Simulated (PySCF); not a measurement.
Gas-phase reaction: 3 SiF₄ + SiH₄ ⇌ 4 SiHF + 4 F₂

Energies from PySCF, thermal terms from the rigid-rotor harmonic-oscillator model, ideal gas at 1 bar. † marks an energy on the PBE0/def2-TZVP geometry and frequencies; other levels use their own. MP2 freezes the core. 6-31G* has spherical d functions here. All species are closed-shell singlets. SiHF: computed as isolated molecules; such fragments, hydroxides, amides, oligomers or adducts are transient or little studied in the gas. MP2 isn't extrapolated to the basis-set limit.

ωB97M-V/def2-TZVP† gives ΔH°(298 K) = 4097 kJ.

Problem. What do MP2/def2-TZVPP†, HF/6-31G*, MP2/def2-SVP† give?

Solution. MP2/def2-TZVPP†: 4341 kJ; HF/6-31G*: 4249 kJ; MP2/def2-SVP†: 4116 kJ. For scale, ΔH°(298 K) is 4097 kJ at this level, 4123 kJ at ωB97X-V/def2-TZVP†, and runs from 3352 to 4386 kJ over the 20 levels computed.
